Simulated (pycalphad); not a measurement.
All values are pycalphad results on the COST 507 light-alloy database (1999) (1 atm), not direct measurements. These are 1990s assessments: newer ones move some temperatures and phases. Amounts are mole fractions of atoms. Diffusion is slow at the low end, where real alloys seldom reach equilibrium.

**Question.** Give the equilibrium state of Al-53.9Ti (at.%) at 1550 K.

**Answer.** hcp, fraction 0.689, with 55.7 Ti at.%; ALTI, fraction 0.311, with 49.8 Ti at.%.

**Question.** Give the equilibrium state of Al-53.9Ti (at.%) at 500 K.

**Answer.** 
```
T = 500.00 K, P = 101325 Pa, N = 1 mol of atoms
G = -49772 J/mol, H = -32539 J/mol, S = 34.47 J/(mol K)  (SER reference)
chemical potentials (J/mol): Al -70021, Ti -32454
phase             fraction      x(Al)      x(Ti)
ALTI                0.7892     0.4995     0.5005
ALM_D019            0.2108     0.3168     0.6832
```

Database names, with the compositions (at.%) that they take in these runs: ALTI: Ti 50-52 Al 48-50; ALM_D019: Ti 61-68 Al 32-39.
